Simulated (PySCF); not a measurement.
Gas-phase reaction: 2 InCl + InH3 + 2 Cl2 = 3 InHCl2

Energies from PySCF, thermal terms from the rigid-rotor harmonic-oscillator model, ideal gas at 1 bar. † marks an energy on the PBE0/def2-TZVP geometry and frequencies. MP2 freezes the core. All species are closed-shell singlets. In: scalar-relativistic def2 core potential, no spin-orbit coupling. InH3, InHCl2: computed as isolated molecules; such fragments, hydroxides, amides, oligomers or adducts are transient or little studied in the gas. MP2 isn't extrapolated to the basis-set limit.

```csv
level,"ΔH°(298 K), kJ"
M06-2X/def2-TZVP†,-682
MP2/def2-TZVPP†,___
PBE/def2-TZVP†,-581
PBE0/def2-QZVP†,-633
ωB97M-V/def2-TZVP†,___
```

**Question.** What belongs in the gaps?

**Answer.** 
- MP2/def2-TZVPP†, ΔH°(298 K), kJ: -677
- ωB97M-V/def2-TZVP†, ΔH°(298 K), kJ: -656
